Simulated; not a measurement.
A run for the program: R-CCSD(T)/aug-cc-pVDZ on C3H8O (SMILES CC(C)O).

Input for the program:
```yaml
crystal:
  periodic: [false, false, false]
  atoms:
    - {symbol: C, position_ang: [1.03674857, -1.18281151, 3.92091390]}
    - {symbol: C, position_ang: [0.12856686, -0.01046864, 4.25923978]}
    - {symbol: C, position_ang: [0.69918099, 1.32254473, 3.81521342]}
    - {symbol: O, position_ang: [-1.15047734, -0.14703002, 3.60105557]}
    - {symbol: H, position_ang: [1.99912189, -1.07950051, 4.42604919]}
    - {symbol: H, position_ang: [1.20905772, -1.22973469, 2.84447394]}
    - {symbol: H, position_ang: [0.59367671, -2.12877663, 4.24306576]}
    - {symbol: H, position_ang: [-0.04847993, 0.01603193, 5.34122316]}
    - {symbol: H, position_ang: [0.00716894, 2.13168900, 4.05043321]}
    - {symbol: H, position_ang: [0.87841215, 1.31522512, 2.73882219]}
    - {symbol: H, position_ang: [1.64471697, 1.51637489, 4.32336332]}
    - {symbol: H, position_ang: [-1.53907401, -0.99182370, 3.85497037]}
basis:
  gaussian:
    orbitals: aug-cc-pVDZ
magnetization: {spin_polarized: false}
correlation: {method: ccsd_t, electrons: outside_noble_gas}
scf: {lower_state_search: off}
```

The head of its log:

```
WARN dft: RAYON_NUM_THREADS=1 ignored (pool sized by the plan → 1); use --threads N
Functional definition: HF
these checks for a lower state are left out or cut short: stability, starts, cluster_reference, orbital_swaps, neighbouring_geometries, increment
integrals: 0.56 GiB planned
1603 factors; integrals over basis functions are off by at most 7.9e-4 eV
mean field: 0.51 GiB planned
mean field evaluation 1: about -5251.4273 eV, gradient 4.2e1 eV
mean field evaluation 2: about -5251.4708 eV, gradient 4.2e1 eV
mean field evaluation 4: about -5255.7904 eV, gradient 4.3e0 eV
mean field evaluation 8: about -5255.8488 eV, gradient 2.3e-1 eV
mean field -5255.84903714 eV, -193.1488895723 hartree, gradient 1.3e-6 eV, S^2 0.000000; 0 other end points of the search recorded, 0 dependent functions left out
4 core orbitals not correlated
reference -5255.84903714 eV, -193.1488895723 hartree; 13, 13 occupied and 147, 147 virtual orbitals, 1603 factors
```

What total energy does the run end on?

-193.8770 hartree (reference determinant -193.1489, T1 diagnostic 0.011).
